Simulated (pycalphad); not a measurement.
Source of the numbers: pycalphad with the COST 507 light-alloy database (1999); pressure 1 atm. These are 1990s assessments: newer ones move some temperatures and phases. Diffusion is slow at the low end, where real alloys seldom reach equilibrium.

# Al-87.6Ti (at.%): equilibrium cooling sequence

```csv
T (K),phases above,phases below
1980.0,LIQUID,BCC_A2 + LIQUID
1977.7,BCC_A2 + LIQUID,BCC_A2
1313.7,BCC_A2,BCC_A2 + HCP_A3
1291.7,BCC_A2 + HCP_A3,HCP_A3
877.4,HCP_A3,ALM_D019 + HCP_A3
```

Changes were sought between steps of 40 K, so a narrower field can be missed.

Database names, with the compositions (at.%) that they take in these runs: ALM_D019: Ti 77-79 Al 21-23. BCC_A2 is bcc; HCP_A3 is hcp.
